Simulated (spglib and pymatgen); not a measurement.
Space group Cm (No. 8); a = 8.6809 Å, b = 6.2724 Å, c = 7.4089 Å, α = γ = 90.00°, β = 115.32°

```
atom  site  symmetry       x       y       z
----  ----  --------  ------  ------  ------
Na      2a         m  0.0019  0.5000  0.5010
Ni      4b         1  0.2530  0.2492  0.0005
H       2a         m  0.1987  0.5000  0.2357
H       2a         m  0.3122  0.0000  0.7720
H       2a         m  0.0095  0.5000  0.0075
S       2a         m  0.0951  0.0000  0.2939
S       2a         m  0.4094  0.5000  0.7084
O       2a         m  0.1584  0.5000  0.0891
O       2a         m  0.3513  0.0000  0.9180
O       4b         1  0.4875  0.3036  0.2488
O       4b         1  0.0177  0.1956  0.7533
O       2a         m  0.2228  0.0000  0.5013
O       2a         m  0.2811  0.5000  0.5011
O       2a         m  0.1904  0.0000  0.1606
O       2a         m  0.3125  0.5000  0.8401
```

Problem. Expand the sites to the full conventional cell.

Solution. 36 atoms, in fractional coordinates:

```tsv
atom	x	y	z
Na	0.0019	0.5000	0.5010
Na	0.5019	0.0000	0.5010
Ni	0.2530	0.2492	0.0005
Ni	0.2530	0.7508	0.0005
Ni	0.7530	0.2508	0.0005
Ni	0.7530	0.7492	0.0005
H	0.1987	0.5000	0.2357
H	0.6987	0.0000	0.2357
H	0.3122	0.0000	0.7720
H	0.8122	0.5000	0.7720
H	0.0095	0.5000	0.0075
H	0.5095	0.0000	0.0075
S	0.0951	0.0000	0.2939
S	0.5951	0.5000	0.2939
S	0.4094	0.5000	0.7083
S	0.9094	0.0000	0.7083
O	0.1584	0.5000	0.0891
O	0.6584	0.0000	0.0891
O	0.3513	0.0000	0.9180
O	0.8513	0.5000	0.9180
O	0.4875	0.3036	0.2488
O	0.4875	0.6964	0.2488
O	0.9875	0.1964	0.2488
O	0.9875	0.8036	0.2488
O	0.0177	0.1956	0.7533
O	0.0177	0.8044	0.7533
O	0.5177	0.3044	0.7533
O	0.5177	0.6956	0.7533
O	0.2228	0.0000	0.5013
O	0.7228	0.5000	0.5013
O	0.2811	0.5000	0.5011
O	0.7811	0.0000	0.5011
O	0.1904	0.0000	0.1606
O	0.6904	0.5000	0.1606
O	0.3125	0.5000	0.8401
O	0.8125	0.0000	0.8401
```

The structure is the DFT-relaxed one (GGA, GGA+U or r2SCAN) of Materials Project entry mp-1221038. Analysis: spglib and pymatgen, 0.01 Å.
